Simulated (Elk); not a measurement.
Worked example: self-consistent single point of BAs (R3m, 2 atoms in the cell) in Elk.

Method: PBE, all-electron FP-LAPW, Elk's shipped species files, APW+lo basis with extra local orbitals (Elk 10.2.4).

```
CELL_PARAMETERS angstrom
      0.00000     2.38283     2.38283
      2.38283     0.00000     2.38283
      2.38283     2.38283     0.00000
ATOMIC_POSITIONS crystal
  B  0.00606 0.00606 0.00606
  As 0.25000 0.25000 0.25000
```

Reference input (self-consistent single point, DFT, PBE, all-electron FP-LAPW, Elk's shipped species files, APW+lo basis with extra local orbitals): xctype = 20; rgkmax = 7.5; swidth = 0.000734986 Ha; ngridk = 4 4 4; gmaxvr = 14 1/bohr; nxlo = 2; lorbcnd = true; lmaxi = 3; maxscl = 100. This run's input differs from it in these lines:

```diff
@@ -23,2 +23,8 @@
   0.000734986
+
+epspot
+  3.7e-16
+
+epsengy
+  3.7e-14
```

Log, with long lists cut:

```
│ Self-consistent loop started │
│ Loop number : 1 │
 total energy                :     -2287.43107575
│ Loop number : 2 │
 total energy                :     -2287.48094204
RMS change in Kohn-Sham potential (target) :    3.838118931     (  0.3700000000E-15)
Absolute change in total energy (target)   :   0.4986628550E-01 (  0.3700000000E-13)
│ Loop number : 3 │
 total energy                :     -2287.06739903
RMS change in Kohn-Sham potential (target) :    3.409755566     (  0.3700000000E-15)
Absolute change in total energy (target)   :   0.4010764368     (  0.3700000000E-13)
│ Loop number : 4 │
   [... lines left out ...]
Absolute change in total energy (target)   :   0.3715740604E-08 (  0.3700000000E-13)
│ Loop number : 98 │
 total energy                :     -2286.03473014
RMS change in Kohn-Sham potential (target) :   0.6883950205E-08 (  0.3700000000E-15)
Absolute change in total energy (target)   :   0.1229727786E-07 (  0.3700000000E-13)
│ Loop number : 99 │
 total energy                :     -2286.03473013
RMS change in Kohn-Sham potential (target) :   0.2237351961E-08 (  0.3700000000E-15)
Absolute change in total energy (target)   :   0.1468833943E-09 (  0.3700000000E-13)
│ Loop number : 100 │
Reached self-consistent loops maximum

Energies :
 Fermi                       :     0.324844585140
 total energy                :     -2286.03473014

Density of states at Fermi energy :   0.1360562668E-06
 (states/Hartree/unit cell)

Estimated indirect band gap :   0.4103253537E-01
 from k-point      1 to k-point      8
Estimated direct band gap   :   0.1063316052
 at k-point      1

Charges :
 core                        :    20.00000000
 valence                     :    18.00000000
 interstitial                :    3.513722426
 muffin-tins (core leakage)
  species :    1 (B)
   atom    1                 :    3.528744282     (  0.2530366974E-03)
  species :    2 (As)
   atom    1                 :    30.95753329     (  0.6799669273E-03)
 total in muffin-tins        :    34.48627757
 total calculated charge     :    37.99022101
 total charge                :    38.00000000
 error                       :   0.9778990717E-02

│ Self-consistent loop stopped │
```

The run ended unconverged after 100 iterations. 

The starting cell has typed, rounded lattice constants, without a prior relaxation at this level. Its lattice was rescaled by up to half a per cent. One atom was moved a little off its site on purpose. Values depend on the basis (sphere radii, cutoffs, local orbitals), which need not be converged.

Cost on one core of a shared machine: roughly 2 min.
